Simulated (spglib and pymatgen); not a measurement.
An unreduced description of a crystal follows.

```
Nd7In6Ni5Ge3
1.0
   -4.14237    -3.18059    11.03076
    2.37043    -0.58259   -11.20988
    9.93845    -4.51142    -3.53466
Ge In Nd Ni
3 6 7 5
Direct
  0.51981   0.62458   0.52960
  0.51981   0.70198   0.14330
  0.51981   0.01088   0.22070
  0.51981   0.94388   0.64740
  0.51981   0.12868   0.78360
  0.51981   0.61708   0.94120
  0.51981   0.26488   0.46260
  0.51981   0.29788   0.13580
  0.51981   0.42248   0.81660
  0.01981   0.65718   0.99540
  0.01981   0.90008   0.59250
  0.01981   0.97668   0.22230
  0.01981   0.27915   0.29786
  0.01981   0.20358   0.67590
  0.01981   0.36358   0.91880
  0.01981   0.57378   0.38230
  0.01981   0.61248   0.63120
  0.51981   0.86108   0.46210
  0.51981   0.53298   0.37980
  0.51981   0.94338   0.05170
  0.01981   0.94582   0.96453
```

Task: What is the symmetry of this crystal? Give space group, standard cell and sites.

Result: Hexagonal, point group -6, Pearson symbol hP21; the primitive cell holds 21 atoms. Sites, in one of the equivalent choices of origin:

Space group P-6 (No. 174); a = b = 11.473 Å, c = 4.163 Å, α = β = 90.00°, γ = 120.00°

```json
[
 {"atom": "Nd", "site": "3j", "symmetry": "m..", "x": "0.2876", "y": "0.0387", "z": "0.0000"},
 {"atom": "Nd", "site": "3j", "symmetry": "m..", "x": "0.0447", "y": "0.6358", "z": "0.0000"},
 {"atom": "Nd", "site": "1e", "symmetry": "-6..", "x": "0.6667", "y": "0.3333", "z": "0.0000"},
 {"atom": "In", "site": "3k", "symmetry": "m..", "x": "0.1524", "y": "0.1686", "z": "0.5000"},
 {"atom": "In", "site": "3k", "symmetry": "m..", "x": "0.1854", "y": "0.4954", "z": "0.5000"},
 {"atom": "Ni", "site": "1a", "symmetry": "-6..", "x": "0.0000", "y": "0.0000", "z": "0.0000"},
 {"atom": "Ni", "site": "1c", "symmetry": "-6..", "x": "0.3333", "y": "0.6667", "z": "0.0000"},
 {"atom": "Ni", "site": "3k", "symmetry": "m..", "x": "0.4205", "y": "0.2514", "z": "0.5000"},
 {"atom": "Ge", "site": "3k", "symmetry": "m..", "x": "0.5121", "y": "0.1016", "z": "0.5000"}
]
```

Coordinates from mp-1220717 of the Materials Project (computed, not measured). Analysis: spglib and pymatgen, 0.01 Å.
